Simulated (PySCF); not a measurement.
Gas-phase reaction: 2 GeCl4 + GeH3 + Cl → 3 GeHCl3

Energies from PySCF (xtb for GFN2), thermal terms from the rigid-rotor harmonic-oscillator model, ideal gas at 1 bar. † marks an energy on the PBE0/def2-TZVP geometry and frequencies; other levels use their own. CCSD(T) freezes the core. 6-31G* has spherical d functions here. Open shells (unrestricted): GeH3 (multiplicity 2), Cl (multiplicity 2); the rest are closed-shell singlets. GFN2 has no spin-polarisation term. Spin-orbit splitting is ignored; it lowers the true energy and changes the entropy of Cl. B3LYP is the form with VWN-RPA correlation. Ge: all electrons, no relativistic terms. GeH3: computed as isolated molecules; such fragments, hydroxides, amides, oligomers or adducts are transient or little studied in the gas. CCSD(T) isn't extrapolated to the basis-set limit.

| level | ΔH°(298 K), kJ |
|---|---|
| B3LYP/6-31G* | ___ |
| CCSD(T)/def2-SVP† | -381 |
| GFN2-xTB | ___ |
| HF/def2-TZVP† | ___ |
| M06-2X/def2-TZVP† | -428 |
| PBE/def2-SVP | -423 |
| PBE/def2-TZVP† | -427 |
| PBE0/def2-SVP† | -417 |
| r2SCAN/def2-TZVP† | -422 |
| LDA/def2-TZVP† | ___ |
| ωB97X-V/def2-TZVP† | -433 |

**Question.** Some entries are withheld; supply them.

**Answer.** 
- B3LYP/6-31G*, ΔH°(298 K), kJ: -402
- GFN2-xTB, ΔH°(298 K), kJ: -480
- HF/def2-TZVP†, ΔH°(298 K), kJ: -327
- LDA/def2-TZVP†, ΔH°(298 K), kJ: -483
